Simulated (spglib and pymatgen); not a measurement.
```cif
data_B16Dy4Ru4
_chemical_formula_sum 'Dy4 B16 Ru4'
_space_group_name_H-M_alt 'Pbam'
_space_group_IT_number 55
_space_group_name_Hall '-P 2 2ab'
_cell_length_a 5.94465
_cell_length_b 11.49862
_cell_length_c 3.55193
_cell_angle_alpha 90.000
_cell_angle_beta 90.000
_cell_angle_gamma 90.000
loop_
_atom_site_label
_atom_site_type_symbol
_atom_site_symmetry_multiplicity
_atom_site_Wyckoff_symbol
_atom_site_fract_x
_atom_site_fract_y
_atom_site_fract_z
_atom_site_occupancy
Dy1 Dy 4 g 0.37136 0.15000 0.00000 1
B1 B 4 h 0.02398 0.19141 0.50000 1
B2 B 4 h 0.21144 0.31475 0.50000 1
B3 B 4 h 0.13651 0.46977 0.50000 1
B4 B 4 h 0.11193 0.04663 0.50000 1
Ru1 Ru 4 g 0.35985 0.40749 0.00000 1
```

Q: Decompose the zone-centre vibrations into irreducible representations and say which are IR or Raman active.

A: Point group mmm, 24 atoms in the primitive cell, 72 modes. Γ = 12Ag + 12B1g + 6B2g + 6B3g + 6Au + 6B1u + 12B2u + 12B3u. Acoustic: B1u + B2u + B3u. IR active: 5B1u + 11B2u + 11B3u. Raman active: 12Ag + 12B1g + 6B2g + 6B3g. Silent: 6Au. (Labels as in phonopy's character tables, standard setting.)

Q: Which tensor components does the point group allow?

A: 
| Quantity | Result |
|---|---|
| Point group | mmm |
| Centre of inversion | yes |
| Chiral (Sohncke) group | no |
| Spontaneous polarisation | forbidden |
| Dielectric tensor | 3 independent; non-zero ε11, ε22, ε33 |
| Piezoelectric tensor | all zero |
| Elastic tensor | 9 independent; non-zero C11, C12, C13, C22, C23, C33, C44, C55, C66 |

(Cartesian frame: a along x, b in the xy plane; Voigt indices.)

The structure is the DFT-relaxed one (GGA, GGA+U or r2SCAN) of Materials Project entry mp-984836. Worked out with spglib and pymatgen to 0.01 Å.
